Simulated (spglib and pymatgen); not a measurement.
This cell was written in a non-standard basis with a shifted origin.

```
La2InCu2
1.0
    0.00000     0.00000     3.93826
    0.00000    -7.84583     0.00000
    7.84583     0.00000     3.93826
Cu In La
4 2 4
Direct
  0.46854   0.47421   0.40159
  0.73928   0.97421   0.13085
  0.23928   0.70347   0.63085
  0.96854   0.20347   0.90159
  0.85391   0.58884   0.01622
  0.35391   0.08884   0.51622
  0.03369   0.76862   0.33644
  0.53369   0.90906   0.83644
  0.67413   0.40906   0.69600
  0.17413   0.26862   0.19600
```

Problem. Find the space group, the conventional cell and the occupied Wyckoff positions.

Solution. Tetragonal, point group 4/mmm, Pearson symbol tP10; the primitive cell holds 10 atoms. Sites, in one of the equivalent choices of origin:

Space group P4/mbm (No. 127); a = b = 7.8458 Å, c = 3.9383 Å, α = β = γ = 90.00°

| atom | site | symmetry | x | y | z |
|---|---|---|---|---|---|
| La | 4h | m.2m | 0.1798 | 0.3202 | 0.5000 |
| In | 2a | 4/m.. | 0.0000 | 0.0000 | 0.0000 |
| Cu | 4g | m.2m | 0.3854 | 0.1146 | 0.0000 |

The structure is the DFT-relaxed one (GGA, GGA+U or r2SCAN) of Materials Project entry mp-574369. (spglib and pymatgen; tolerance 0.01 Å.)
